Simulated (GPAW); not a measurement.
# Ta2NCl2 MXene monolayer: simulated STM images

Aim: Tersoff-Hamann images of Ta2NCl2 MXene monolayer at several biases.

Program: GPAW 26.7.0. Level of theory: GPAW, PAW setups; layer in a repeated cell with vacuum, relaxation of atoms and in-plane cell, in the first sound run; inputs show where later runs differ. Results are calculated unless marked as measured.

## 1. The structure

The cell holds 5 atoms: 2 Cl, 2 Ta and 1 N. Cell: a = 3.155 Å, b = 3.155 Å, c = 20.059 Å, α = 90.0°, β = 90.0°, γ = 120.0°. Vacuum lies along c.

## 2. Relaxing the atoms

The atoms are relaxed first, since the surface dipole, and with it the work function, follows the positions of the outer layers.

run.py reads:

```python
import json
import numpy as np
from ase import Atoms
from ase.filters import FrechetCellFilter
from ase.optimize import BFGS
from gpaw import GPAW, PW

slab = Atoms(
    ['Cl', 'Ta', 'N', 'Ta', 'Cl'],
    positions=[
        [-0.00000, 1.82130, 7.00000],
        [1.57729, 0.91065, 8.78476],
        [0.00000, 0.00000, 10.02948],
        [-0.00000, 1.82130, 11.27419],
        [1.57729, 0.91065, 13.05895]],
    cell=[[3.15458, 0.0, 0.0], [-1.57729, 2.73195, 0.0], [0.0, 0.0, 20.059]],
    pbc=[True, True, True])

slab.calc = GPAW(mode=PW(600), xc='PBE', kpts={'size': (12, 12, 1), 'gamma': True},
                 occupations={'name': 'fermi-dirac', 'width': 0.05}, nbands='160%',
                 convergence={'density': 1e-05}, maxiter=200,
                 symmetry={'tolerance': 1e-3}, txt='slab.txt')
result = {}
# The in-plane cell is free; stress needs a cell that repeats along all three vectors
path = []
opt = BFGS(FrechetCellFilter(slab, mask=[1, 1, 0, 0, 0, 1]), maxstep=0.2)
opt.attach(lambda: path.append((slab.get_potential_energy(), slab.positions.tolist(), slab.get_forces().tolist())))
result['relaxed'] = bool(opt.run(fmax=0.02, steps=45))
result['path'] = path
result['cell'] = slab.cell.tolist()
print('in-plane lattice', slab.cell.cellpar().round(4)[[0, 1, 5]])
energy = slab.get_potential_energy()
fermi = slab.calc.get_fermi_level()
v = slab.calc.get_electrostatic_potential().mean((0, 1)) - fermi
n = slab.calc.get_pseudo_density().mean((0, 1))
L = slab.cell[2, 2]
z = np.arange(len(v)) * L / len(v)
low, high = slab.positions[:, 2].min(), slab.positions[:, 2].max()
below, above = np.interp([low - 4.8, high + 4.8], z, v)
slopes = [np.interp(x, z, np.gradient(v, z)) for x in (low - 4.8, high + 4.8)]
eps = np.array([[slab.calc.get_eigenvalues(k, s) for k in range(len(slab.calc.get_ibz_k_points()))]
                for s in range(slab.calc.get_number_of_spins())]) - fermi
top, bottom = eps[eps < 0].max(), eps[eps > 0].min()
dipole = slab.get_dipole_moment()[2]
print(f'energy {energy:.4f} eV, Fermi level {fermi:.4f} eV, dipole {dipole:.5f} e A')
print(f'potential 4.8 A off the faces, from the Fermi level: lower {below:.4f} eV, upper {above:.4f} eV')
print(f'slope of the potential there: lower {slopes[0]:.5f}, upper {slopes[1]:.5f} eV/A')
print(f'nearest levels on the mesh: {top:.4f} and {bottom:.4f} eV')
print('magnetic moment', round(slab.get_magnetic_moment(), 3))
result.update(energy=energy, fermi=fermi, dipole=dipole, below=below, above=above, slopes=slopes, edges=[top, bottom],
              z=z.tolist(), v=v.tolist(), n=n.tolist(), positions=slab.positions.tolist(),
              forces=slab.get_forces(apply_constraint=False).tolist(), moments=slab.get_magnetic_moments().tolist())
json.dump(result, open('result.json', 'w'))
```

On the command line:

```bash
$ OMP_NUM_THREADS=1 OPENBLAS_NUM_THREADS=1 python run.py
```

What it wrote:

```text
Step          Energy          fmax
BFGS:    0      -35.295158        0.487647
BFGS:    1      -35.303486        0.405490
BFGS:    2      -35.316911        0.141111
BFGS:    3      -35.317200        0.180842
BFGS:    4      -35.320658        0.448591
BFGS:    5      -35.324355        0.797589
BFGS:    6      -35.324086        0.686890
BFGS:    7      -35.359441        0.422121
BFGS:    8      -35.376816        0.333567
BFGS:    9      -35.378897        0.271123
BFGS:   10      -35.374747        0.057844
BFGS:   11      -35.374287        0.008501
in-plane lattice [  3.0537   3.0537 120.    ]
energy -35.3656 eV, Fermi level 3.2825 eV, dipole -0.00085 e A
potential 4.8 A off the faces, from the Fermi level: lower 3.6226 eV, upper 3.6263 eV
slope of the potential there: lower -0.00128, upper -0.00058 eV/A
nearest levels on the mesh: -0.0109 and 0.0410 eV
magnetic moment 0.0
```

It took 17 min on 1 thread of Arm Neoverse V1, shared host; peak memory 0.56 GiB.

This step gave:

| Property | Result |
| --- | --- |
| dipole along the normal | -8.45e-4 e·Å |
| levels nearest the Fermi level on the mesh | -0.01091, 0.04099 eV from the Fermi level |

The electrostatic potential energy of an electron (without an applied field's), less the Fermi level, planar mean oscillates, so the rows of the table below give means over windows of 2.01 Å about each position, cut where the curve ends. Its maxima inside the range that stand out by 2 % of the span (Å: eV): 7.6: -5.05, 9.6: -7.76, 10.4: -7.76, 12.5: -5.04. Its minima: 6.9: -22.1, 8.7: -25.8, 10.0: -14.2, 11.4: -25.8, 13.2: -22.1.

Table of electrostatic potential energy of an electron (without an applied field's), less the Fermi level, planar mean by z; means over each step:

z (Å), electrostatic potential energy of an electron (without an applied field's), less the Fermi level, planar mean (eV) and a bar from the least value:
```
     1.00        3.6 ##############################
     3.01        3.6 ##############################
     5.02        3.0 #############################
     7.03      -10.6 ########
     9.04      -16.2 
    11.05      -16.1 
    13.06      -10.4 #########
    15.07        3.1 #############################
    17.08        3.6 ##############################
    19.09        3.6 ##############################
```

The pseudo valence density, planar mean oscillates, so the rows of the table below give means over windows of 1 Å about each position, cut where the curve ends. Its maxima inside the range that stand out by 2 % of the span (Å: e/Å³): 7.0: 0.611, 8.7: 1.47, 10.0: 0.738, 11.4: 1.47, 13.0: 0.611. Its minima: 7.7: 0.361, 9.4: 0.545, 10.7: 0.545, 12.4: 0.361.

Table of pseudo valence density, planar mean by z; means over each step:

z (Å), pseudo valence density, planar mean (e/Å³) and a bar:
```
        3       0.00 
        4       0.00 
        5       0.01 
        6       0.26 ########
        7       0.56 #################
        8       0.62 ###################
        9       0.99 ##############################
       10       0.67 ####################
       11       0.95 #############################
       12       0.67 ####################
       13       0.55 #################
       14       0.29 #########
       15       0.02 
       16       0.00 
       17       0.00
```

The relaxation lowered the energy of the cell by 0.0841 eV (energies extrapolated to zero smearing; the optimiser's log prints free energies). The largest force left on a free atom is 0.0085 eV/Å.

## 3. Plane waves, PBE

The work function is the vacuum plateau of the electrostatic potential less the Fermi level; a dipole layer lets the two faces have plateaus of their own.

This step: GPAW, PAW setups; slab in vacuum (GPAW 26.7.0).

The cell differs from the one that the last finished run ended in (c 20.059 → 20.446 Å).

run.py reads:

```python
import json
import numpy as np
from ase import Atoms
from ase.dft.stm import STM
from gpaw import GPAW, PW

slab = Atoms(
    ['Cl', 'Ta', 'N', 'Ta', 'Cl'],
    positions=[
        [-0.00000, 1.76307, 7.00000],
        [1.52686, 0.88153, 8.85507],
        [0.00000, 0.00000, 10.22296],
        [-0.00000, 1.76307, 11.59084],
        [1.52686, 0.88153, 13.44591]],
    cell=[[3.05372, -0.0, 0.0], [-1.52686, 2.6446, 0.0], [0.0, 0.0, 20.4459]],
    pbc=[True, True, False])

slab.calc = GPAW(mode=PW(500), xc='PBE', kpts={'size': (12, 12, 1), 'gamma': True},
                 occupations={'name': 'fermi-dirac', 'width': 0.05}, nbands='160%',
                 convergence={'density': 1e-05}, maxiter=200,
                 poissonsolver={'dipolelayer': 'xy'},
                 symmetry={'tolerance': 1e-3}, txt='slab.txt')
result = {}
energy = slab.get_potential_energy()
fermi = slab.calc.get_fermi_level()
v = slab.calc.get_electrostatic_potential().mean((0, 1)) - fermi
n = slab.calc.get_pseudo_density().mean((0, 1))
L = slab.cell[2, 2]
z = np.arange(len(v)) * L / len(v)
low, high = slab.positions[:, 2].min(), slab.positions[:, 2].max()
below, above = np.interp([low - 4.8, high + 4.8], z, v)
slopes = [np.interp(x, z, np.gradient(v, z)) for x in (low - 4.8, high + 4.8)]
eps = np.array([[slab.calc.get_eigenvalues(k, s) for k in range(len(slab.calc.get_ibz_k_points()))]
                for s in range(slab.calc.get_number_of_spins())]) - fermi
top, bottom = eps[eps < 0].max(), eps[eps > 0].min()
dipole = slab.get_dipole_moment()[2]
print(f'energy {energy:.4f} eV, Fermi level {fermi:.4f} eV, dipole {dipole:.5f} e A')
print(f'potential 4.8 A off the faces, from the Fermi level: lower {below:.4f} eV, upper {above:.4f} eV')
print(f'slope of the potential there: lower {slopes[0]:.5f}, upper {slopes[1]:.5f} eV/A')
print(f'nearest levels on the mesh: {top:.4f} and {bottom:.4f} eV')
print('magnetic moment', round(slab.get_magnetic_moment(), 3))
result.update(energy=energy, fermi=fermi, dipole=dipole, below=below, above=above, slopes=slopes, edges=[top, bottom],
              z=z.tolist(), v=v.tolist(), n=n.tolist(), positions=slab.positions.tolist(),
              forces=slab.get_forces(apply_constraint=False).tolist(), moments=slab.get_magnetic_moments().tolist())

# Images need the states of the whole zone, up to time reversal
slab.calc = slab.calc.fixed_density(symmetry={'point_group': False}, txt='states.txt', nbands='280%',
                                    convergence={'bands': 'CBM+2.3'})
stm = STM(slab)
result['stm'] = []
for bias in [-1.5, 2.0]:
    height = high + 4.0
    current = stm.get_averaged_current(bias, height)
    x, y, h = stm.scan(bias, current)
    i, f = divmod(height / L * stm.ldos.shape[2], 1)
    I = abs((1 - f) * stm.ldos[:, :, int(i)] + f * stm.ldos[:, :, int(i) + 1])
    print(f'bias {bias} V: mean current at 4.0 A {current:.4e}, corrugation {np.ptp(h):.4f} A')
    result['stm'].append(dict(bias=bias, current=current, h=(h - high).tolist(), I=I.tolist()))
json.dump(result, open('result.json', 'w'))
```

What it wrote:

```text
energy -34.9187 eV, Fermi level 3.1542 eV, dipole 0.00019 e A
potential 4.8 A off the faces, from the Fermi level: lower 3.6275 eV, upper 3.6231 eV
slope of the potential there: lower -0.00058, upper 0.00058 eV/A
nearest levels on the mesh: -0.0103 and 0.0459 eV
magnetic moment 0.0
bias -1.5 V: mean current at 4.0 A 2.2461e-06, corrugation 0.0650 A
bias 2.0 V: mean current at 4.0 A 2.4728e-05, corrugation 0.0257 A
```

The job ended after 4.4 min (1 thread; peak memory 0.68 GiB).

Numbers from this step:

```
dipole along the normal                    : 1.91e-4 e·Å
levels nearest the Fermi level on the mesh : -0.01031, 0.04594 eV from the Fermi level
upper work function                        : 3.623 eV
lower work function                        : 3.628 eV
corrugation -1.5                           : 0.06504 Å
corrugation 2                              : 0.02571 Å
```

The electrostatic potential energy of an electron (without an applied field's), less the Fermi level, planar mean by z:

z (Å), electrostatic potential energy of an electron (without an applied field's), less the Fermi level, planar mean (eV) and a bar from the least value:
```
      0.0        3.6 ##############################
      0.5        3.6 ##############################
      1.0        3.6 ##############################
      1.5        3.6 ##############################
      2.0        3.6 ##############################
      2.5        3.6 ##############################
      3.0        3.6 ##############################
      3.5        3.6 ##############################
      4.0        3.6 ##############################
      4.5        3.6 ##############################
      5.0        3.6 ##############################
      5.5        3.3 ##############################
      6.0        1.7 ############################
      6.5       -6.2 ####################
      7.0      -22.3 ###
      7.5       -8.2 ##################
      8.0       -6.6 ###################
      8.5      -19.3 ######
      9.0      -24.5 #
      9.5      -10.9 ###############
     10.0      -10.6 ###############
     10.5       -9.4 ################
     11.0      -12.1 ##############
     11.5      -25.2 
     12.0      -17.6 ########
     12.5       -5.9 ####################
     13.0       -9.7 ################
     13.5      -21.7 ####
     14.0       -4.6 #####################
     14.5        2.1 ############################
     15.0        3.3 ##############################
     15.5        3.6 ##############################
     16.0        3.6 ##############################
     16.5        3.6 ##############################
     17.0        3.6 ##############################
     17.5        3.6 ##############################
     18.0        3.6 ##############################
     18.5        3.6 ##############################
     19.0        3.6 ##############################
     19.5        3.6 ##############################
     20.0        3.6 ##############################
```

The pseudo valence density, planar mean oscillates, so the rows of the table below give means over windows of 1 Å about each position, cut where the curve ends. Its maxima inside the range that stand out by 2 % of the span (Å: e/Å³): 7.2: 0.606, 8.9: 1.46, 10.2: 0.734, 11.5: 1.46, 13.3: 0.606. Its minima: 8.0: 0.356, 9.7: 0.537, 10.8: 0.537, 12.5: 0.356.

Pseudo valence density, planar mean against z; means over each step:

z (Å), pseudo valence density, planar mean (e/Å³) and a bar:
```
        3       0.00 
        4       0.00 
        5       0.01 
        6       0.17 #####
        7       0.56 ###############
        8       0.50 ##############
        9       1.10 ##############################
       10       0.65 ##################
       11       0.80 ######################
       12       0.87 ########################
       13       0.52 ##############
       14       0.38 ##########
       15       0.03 #
       16       0.00 
       17       0.00
```

Tip height over the top atom over a1 and a2. Sample bias -1.5 V, constant current at the mean current 4.0 Å over the top atom.

Values in Å, 16 rows by 16 columns:
```
4.026 4.018 4.007 3.998 3.989 3.986 3.995 4.002 4.002 3.995 3.986 3.989 3.998 4.007 4.018 4.026
4.015 4.007 3.999 3.994 3.987 3.983 3.987 3.990 3.987 3.983 3.987 3.994 3.999 4.007 4.015 4.018
4.005 3.998 3.994 3.991 3.982 3.972 3.973 3.973 3.972 3.982 3.991 3.994 3.998 4.005 4.007 4.007
3.995 3.989 3.987 3.982 3.970 3.967 3.967 3.967 3.970 3.982 3.987 3.989 3.995 4.001 4.002 4.001
3.988 3.986 3.983 3.972 3.967 3.968 3.968 3.967 3.972 3.983 3.986 3.988 3.997 4.005 4.005 3.997
3.994 3.995 3.987 3.973 3.967 3.968 3.967 3.973 3.987 3.995 3.994 3.998 4.010 4.015 4.010 3.998
4.002 4.002 3.990 3.973 3.967 3.967 3.973 3.990 4.002 4.002 4.003 4.012 4.020 4.020 4.012 4.003
4.006 4.002 3.987 3.972 3.970 3.972 3.987 4.002 4.006 4.003 4.009 4.019 4.023 4.019 4.009 4.003
4.002 3.995 3.983 3.982 3.982 3.983 3.995 4.002 4.003 4.006 4.015 4.018 4.018 4.015 4.006 4.003
3.994 3.986 3.987 3.991 3.987 3.986 3.994 4.003 4.009 4.015 4.014 4.013 4.014 4.015 4.009 4.003
3.988 3.989 3.994 3.994 3.989 3.988 3.998 4.012 4.019 4.018 4.013 4.013 4.018 4.019 4.012 3.998
3.995 3.998 3.999 3.998 3.995 3.997 4.010 4.020 4.023 4.018 4.014 4.018 4.023 4.020 4.010 3.997
4.005 4.007 4.007 4.005 4.001 4.005 4.015 4.020 4.019 4.015 4.015 4.019 4.020 4.015 4.005 4.001
4.015 4.018 4.015 4.007 4.002 4.005 4.010 4.012 4.009 4.006 4.009 4.012 4.010 4.005 4.002 4.007
4.026 4.026 4.018 4.007 4.001 3.997 3.998 4.003 4.003 4.003 4.003 3.998 3.997 4.001 4.007 4.018
4.032 4.026 4.015 4.005 3.995 3.988 3.994 4.002 4.006 4.002 3.994 3.988 3.995 4.005 4.015 4.026
```
Columns: a1 from 0 to 0.938; rows upwards: a2 from 0 to 0.938.

Local density of states summed over the bias window over a1 and a2. Sample bias -1.5 V, constant height 4.0 Å over the top atom.

Ten even steps from '_' (2.09 × 1e-6 arbitrary) to '@' (2.43 × 1e-6 arbitrary):
```
%%##++==--::--====--::--==++##%%
**++==----::::--::::----==++**##
++==----::..____..::----==++++++
------::__________::------======
--::::..________..::::--==++++==
----::__________::----==++**++==
====--________--======**####**==
++==::..__..::==++==++##%%##++==
==--::::::::--====++**####**++==
--::------::--==++**********++==
------------==**####****####**==
--======--==++##%%##**##%%##++==
++++++++==++**####****####**++==
**##**++==++++**++++++**++++==++
%%%%##++====================++##
@@%%**++------==++==------++**%%
```
Columns: a1 from 0 to 0.938; rows upwards: a2 from 0 to 0.938.

(Continued in part 2 of 2.)

[Logs are printed without paths, hosts, clocks, repeated set-up lines and the standing remarks that a program may print on its own settings, such as how far it seeks lower states.]

[Hosts, paths, dates, database ids (printed as entryN), source tags and the programs' standing remarks are cut or masked in the printed files.]
